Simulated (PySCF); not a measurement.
Gas-phase reaction: C₂H₄ + C₄H₆ (butadiene) → 2 C₃H₅ (allyl)

Method: PySCF energies plus ideal-gas RRHO corrections (1 bar). Table values come from the NASA 1993 polynomials. S°(298 K) at PBE0/def2-TZVP differs from the NASA 1993 table for C₃H₅ (allyl) (-17 J/mol/K); whether the harmonic model or the table's entry is off was not settled. † marks an energy on the PBE0/def2-TZVP geometry and frequencies; other levels use their own. CCSD(T) freezes the core. 6-31G* has spherical d functions here. Open shells (unrestricted): C₃H₅ (allyl) (multiplicity 2); the rest are closed-shell singlets. B3LYP is the form with VWN-RPA correlation. CCSD(T) isn't extrapolated to the basis-set limit; its ΔH°(298 K) is 167.7 kJ in def2-SVP and 171.9 kJ in def2-TZVPP. The harmonic model lacks anharmonicity and excited electronic states, which grow with temperature; levels with a mode under 35 cm⁻¹ are left out. Internal rotation in C₄H₆ (butadiene) is treated as a harmonic vibration of one conformer, which makes the entropy rough. The table's entry may be an old estimate for C₃H₅ (allyl) (not checked at source). Warning, spin contamination: C₃H₅ (allyl) (CCSD(T)/def2-SVP†, CCSD(T)/def2-TZVPP†, HF/6-31G*).

| level | ΔH°(298 K), kJ | minus table | ΔG°(1000 K), kJ |
|---|---|---|---|
| table | 175.5 | - | 124.1 |
| B3LYP/def2-TZVP† | 147.7 | -27.8 | 123.6 |
| CCSD(T)/def2-SVP† | 167.7 | -7.8 | 143.6 |
| CCSD(T)/def2-TZVPP† | 171.9 | -3.6 | 147.9 |
| HF/6-31G* | 20.7 | -154.8 | -7.7 |
| PBE/def2-TZVP† | 149.2 | -26.3 | 125.2 |
| PBE0/def2-QZVP† | 137.5 | -38.0 | 113.4 |
| LDA/def2-TZVP† | 173.9 | -1.6 | 149.8 |
| ωB97M-V/def2-TZVP† | 164.4 | -11.1 | 140.3 |
| ωB97X-V/def2-TZVP† | 154.4 | -21.1 | 130.3 |
